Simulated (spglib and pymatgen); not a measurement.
# ErAlGa: one structure

A powder of ErAlGa is hexagonal.

Simulated powder pattern, Cu Kα, λ = 1.54184 Å (kinematic, ideal powder, no thermal factors, no anomalous dispersion; the 18 strongest lines at most, above 1 %, up to 2θ = 90°):

```json
[
 {"2θ (°)": "23.33", "I/Imax (%)": "41"},
 {"2θ (°)": "25.37", "I/Imax (%)": "3.2"},
 {"2θ (°)": "34.74", "I/Imax (%)": "100"},
 {"2θ (°)": "41.00", "I/Imax (%)": "46"},
 {"2θ (°)": "47.70", "I/Imax (%)": "6.6"},
 {"2θ (°)": "48.83", "I/Imax (%)": "3.8"},
 {"2θ (°)": "52.11", "I/Imax (%)": "7.7"},
 {"2θ (°)": "54.79", "I/Imax (%)": "27"},
 {"2θ (°)": "57.83", "I/Imax (%)": "7.5"},
 {"2θ (°)": "64.67", "I/Imax (%)": "5.4"},
 {"2θ (°)": "68.35", "I/Imax (%)": "20"},
 {"2θ (°)": "70.65", "I/Imax (%)": "25"},
 {"2θ (°)": "73.31", "I/Imax (%)": "3.7"},
 {"2θ (°)": "74.68", "I/Imax (%)": "7.8"},
 {"2θ (°)": "87.13", "I/Imax (%)": "7.4"},
 {"2θ (°)": "87.60", "I/Imax (%)": "4.9"},
 {"2θ (°)": "88.91", "I/Imax (%)": "5.1"}
]
```

Task: What lattice and cell parameters give these lines?

Result: Centring P, a = 4.4030 Å, b = 4.4030 Å, c = 3.5103 Å, α = 90.00°, β = 90.00°, γ = 120.00°. Lines: 23.33° (1 0 -1 0), 25.37° (0001), 34.74° (1 0 -1 1), 41.00° (1 1 -2 0), 47.70° (2 0 -2 0), 48.83° (1 1 -2 1), 52.11° (0002), 54.79° (2 0 -2 1), 57.83° (1 0 -1 2), 64.67° (2 1 -3 0), 68.35° (1 1 -2 2), 70.65° (2 1 -3 1), 73.31° (2 0 -2 2), 74.68° (3 0 -3 0), 87.13° (1 0 -1 3), 87.60° (2 1 -3 2), 88.91° (2 2 -4 0). The structure behind the pattern has space group P-6m2 (No. 187); the lines alone need not fix it.

Structure: Materials Project mp-1225490, relaxed with DFT. Analysis: spglib and pymatgen, 0.01 Å.
